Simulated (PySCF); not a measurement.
Gas-phase reaction: SnF4 + 2 F2O = SnO2 + 4 F2

Energies from PySCF, thermal terms from the rigid-rotor harmonic-oscillator model, ideal gas at 1 bar. † marks an energy on the PBE0/def2-TZVP geometry and frequencies; other levels use their own. MP2 and CCSD(T) freeze the core. All species are closed-shell singlets. Sn: scalar-relativistic def2 core potential, no spin-orbit coupling. SnO2: computed as isolated molecules; such fragments, hydroxides, amides, oligomers or adducts are transient or little studied in the gas. MP2 isn't extrapolated to the basis-set limit; its ΔH°(298 K) is 1059.0 kJ in def2-SVP and 1037.8 kJ in def2-TZVPP. CCSD(T) isn't extrapolated to the basis-set limit; its ΔH°(298 K) is 1030.0 kJ in def2-SVP and 1034.9 kJ in def2-TZVPP. The harmonic model lacks anharmonicity and excited electronic states, which grow with temperature; levels with a mode under 35 cm⁻¹ are left out. Warning, large T1 diagnostic: SnO2 (CCSD(T)/def2-SVP†).

ΔH° and ΔS° at 298 K: BLYP/def2-TZVP† 987 kJ, 247 J/K; CCSD(T)/def2-SVP† 1030 kJ, 247 J/K; MP2/def2-SVP† 1059 kJ, 247 J/K; PBE/def2-SVP 1019 kJ, 244 J/K; PBE0/def2-QZVP† 1097 kJ, 247 J/K; PBE0/def2-TZVP 1084 kJ, 247 J/K.

Task: With the heat capacities included, give log10 K (1 bar) at 500, 1200, 1400, 1600, 1800 K from BLYP/def2-TZVP†, CCSD(T)/def2-SVP†, MP2/def2-SVP†, PBE/def2-SVP, PBE0/def2-QZVP†, PBE0/def2-TZVP.

Result: 
```
T (K)  BLYP/def2-TZVP†  CCSD(T)/def2-SVP†  MP2/def2-SVP†  PBE/def2-SVP  PBE0/def2-QZVP†  PBE0/def2-TZVP
-----  ---------------  -----------------  -------------  ------------  ---------------  --------------
500              -90.3              -94.7          -97.7         -93.8           -101.7          -100.4
1200             -30.3              -32.2          -33.4         -31.9            -35.1           -34.5
1400             -24.2              -25.8          -26.9         -25.6            -28.3           -27.9
1600             -19.7              -21.1          -22.0         -21.0            -23.3           -22.9
1800             -16.2              -17.4          -18.2         -17.3            -19.3           -19.0
```
